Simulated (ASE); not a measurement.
Total g(r) from a molecular-dynamics run. Method: the machine-learned potential CHGNet 0.3.0 run with ASE.

```
r (Å) | g(r)
     1.02 |  0.00
     1.14 |  0.00
     1.26 |  0.00
     1.38 |  0.00
     1.50 |  0.00
     1.62 |  0.00
     1.74 |  0.07
     1.86 | ############################## 5.50
     1.98 | ############ 2.14
     2.10 |  0.02
     2.22 |  0.00
     2.34 |  0.00
     2.46 |  0.00
     2.58 |  0.00
     2.70 |  0.00
     2.82 |  0.00
     2.94 | ### 0.59
     3.06 | ############################ 5.04
     3.18 | ################ 2.91
     3.30 | # 0.15
     3.42 | # 0.13
     3.54 | ########### 1.98
     3.66 | ################### 3.56
     3.78 | #### 0.67
     3.90 |  0.01
     4.02 |  0.00
     4.14 |  0.01
     4.26 | ## 0.44
```

Q: Which system gave this curve?
(A) SiC (zinc blende; 3C polytype), crystal, 308 K
(B) MgS (rock salt), crystal, 303 K
(C) CoGa (CsCl type), crystal, 306 K
(D) ZrC (rock salt; ideal stoichiometry), crystal, 1857 K

A: A, SiC (zinc blende; 3C polytype), crystal, 308 K
